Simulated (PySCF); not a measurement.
Isomers of CH7B2N. Isolated molecules, 0 K electronic values unless said otherwise. One relaxed conformer stands for each flexible species; it need not be the lowest. Strings in code marks are SMILES.

All values below come from PBE-D3(BJ)/def2-TZVP // B3LYP-D3(BJ)/def2-TZVP run with PySCF. Delta-SCF ions had no search for a lower state. 

```csv
species,S1 oscillator strength,vertical ionisation energy (Delta-SCF) (eV)
`BNBC` (B–N–B–C torsion 180°),0.000,–
`BN(B)C`,0.000,–
`BCBN`,0.062,10.08
`CB(N)B`,0.020,9.64
```
